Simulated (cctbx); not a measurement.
# Occupancies in La3Mn4CdO12

Cell a = 7.7460 Å, b = 7.7460 Å, c = 7.7460 Å, α = 90.00°, β = 90.00°, γ = 90.00°; space group Im-3m (no. 229); nominal formula La3Mn4CdO12.

Simulated single-crystal data (cctbx): Mo Kα, λ = 0.71073 Å, to d = 0.65 Å, 80 % of the full sphere, strongest reflection 5000 counts, noise from counting, a 4 % proportional error and a noise floor of 15 counts (s.d.); no absorption.

With every site full:

```text
Rint 0.114, 112 unique reflections to 0.65 A
cycle     R1     wR2    GooF  max shift (A)
   1  0.0654  0.1122   3.444   0.01858
   8  0.0247  0.0383   1.177   0.00008
final R1 0.0247 wR2 0.0383 GooF 1.177  parameters 9  data/parameter 12.4
atom        x        y        z      Ueq    occ   su(xyz)  su(Uiso or U11)
La1    0.50000  0.00000  0.00000   0.0199  1.000  0.00000  0.0015
Cd1    0.00000  0.00000  0.00000   0.0186  1.000  0.00000  0.0013
Mn1    0.75000  0.25000  0.25000   0.0296  1.000  0.00000  0.0006
O1     0.24346  0.50000  0.75654   0.0266  1.000  0.00261  0.0025
difference map: max 3.44 min -3.84 rms 0.78
Q1    0.0000  0.4296  0.4296   24    3.66  0.77 A from La1
Q2    0.0000  0.0000  0.0681   12    2.93  0.53 A from Cd1
Q3    0.0000  0.1590  0.1590   24    2.86  1.07 A from O1
Q4    0.0605  0.2882  0.2882   48    2.43  0.58 A from O1
Q5    0.0000  0.0000  0.3852   12    2.27  0.89 A from La1
Q6    0.0000  0.0000  0.2874   12    2.26  1.65 A from La1
```

With the occupancies of the suspect sites free, each still typed as its main element:

```text
Rint 0.114, 112 unique reflections to 0.65 A
cycle     R1     wR2    GooF  max shift (A)
   1  0.1227  0.2278   7.027   0.02321
   3  0.0165  0.0306   0.944   0.00034
final R1 0.0164 wR2 0.0306 GooF 0.943  parameters 10  data/parameter 11.2
atom        x        y        z      Ueq    occ   su(xyz)  su(Uiso or U11)
La1    0.50000  0.00000  0.00000   0.0185  1.000  0.00000  0.0011
Cd1    0.00000  0.00000  0.00000   0.0248  1.000  0.00000  0.0011
Mn1    0.75000  0.25000  0.25000   0.0250  0.935  0.00000  0.0004
O1     0.24569  0.50000  0.75431   0.0273  1.000  0.00198  0.0015
su of occupancy Mn1: 0.008
difference map: max 5.98 min -4.12 rms 0.73
Q1    0.0000  0.0000  0.0000    2    5.98  0.00 A from Cd1
Q2    0.0000  0.1946  0.4148   48    2.38  1.33 A from O1
Q3    0.1703  0.1703  0.1703   16    2.28  1.07 A from Mn1
Q4    0.0000  0.0000  0.1416   12    2.21  1.10 A from Cd1
Q5    0.1110  0.1926  0.3446   96    2.14  1.21 A from O1
Q6    0.0567  0.0567  0.3610   48    2.00  1.24 A from La1
```

**Question.** What is the disorder?

X-rays count electrons. Mn1 refines to 0.935(0.008), or 23.4 electrons; the site truly holds 0.94 Mn, 23.5 electrons, which is 0.940 of Mn. A value under 1 can't tell vacancies from a lighter guest, and one over 1 needs a heavier guest; chemistry or a second radiation must settle which. Occupancy correlates with U and the scale, so the match is approximate.

Freeing them takes R1 from 0.0247 to 0.0164 and GooF from 1.18 to 0.94.

This is a model crystal, built by substitution and not relaxed, with assumed displacement parameters.

Measured cost of the runs behind these results (cctbx, La3Mn4CdO12), all on 1 thread of Arm Neoverse V2, shared host:

| run | wall time |
| --- | --- |
| refinement (altered settings) | 0.65 s |
| refinement | 0.45 s |

[Middle refinement cycles are left out of these outputs.]

[Logs are printed without paths, hosts, clocks, repeated set-up lines and the standing remarks that a program may print on its own settings, such as how far it seeks lower states.]
